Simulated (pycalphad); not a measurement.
All values are pycalphad results on the COST 507 light-alloy database (1999) (1 atm), not direct measurements. The data set is of 1999 and partly superseded. Kinetics are ignored, which matters at the lower temperatures.

Molar enthalpy of Mg-1.874Al-0.755Li (wt.%) in equilibrium (SER reference):

| T (°C) | H (kJ/mol) | phases |
|---|---|---|
| 777 | 30.06 | LIQUID |
| 727 | 28.36 | LIQUID |
| 677 | 26.65 | LIQUID |
| 652 | 25.80 | LIQUID |
| 627 | 19.99 | HCP_A3 + LIQUID |
| 602 | 16.19 | HCP_A3 |
| 577 | 15.40 | HCP_A3 |
| 527 | 13.86 | HCP_A3 |
| 477 | 12.35 | HCP_A3 |
| 427 | 10.88 | HCP_A3 |
| 377 | 9.43 | HCP_A3 |
| 327 | 8.00 | HCP_A3 |
| 277 | 6.61 | HCP_A3 |
| 227 | 5.05 | HCP_A3 + ALLI |
| 177 | 3.39 | HCP_A3 + ALLI |
| 127 | 1.92 | HCP_A3 + ALLI |
| 77 | 0.57 | HCP_A3 + ALLI |

Cooling from 652 °C to 602 °C, across the freezing range, releases 9.6 kJ/mol, or 402 J/g. The slope is 34 J/(mol K) in the liquid and 31 J/(mol K) just below the solidus, where it includes any heat of precipitation. Liquidus 635 °C, solidus 609 °C. Changes were sought between steps of 25 K, so a narrower field can be missed.

Database names, with the compositions (at.%) that they take in these runs: ALLI: Al 50 Li 49 Mg 0. HCP_A3 is hcp.
